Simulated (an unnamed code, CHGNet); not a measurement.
**C (diamond structure), cut as (111) film, 8 layers, monohydride**

The machine-learned potential CHGNet 0.3.0 relaxed the atoms in the cell cut from the PBE crystal; PBE (unnamed code, plane waves, PAW) relaxed them on. No spin-orbit coupling.

| quantity | PBE | CHGNet |
|---|---|---|
| energy over the references, each level relaxed by itself | -0.067 eV/atom | -0.074 eV/atom |

### Question
How far does the machine-learned geometry lie from the PBE one?

### Answer
The atoms moved by 0.007 Å root mean square and 0.010 Å at most. On the PBE geometry, where PBE's forces have fallen to 0.001 eV/Å root mean square, CHGNet's differ from them by 0.073 eV/Å.
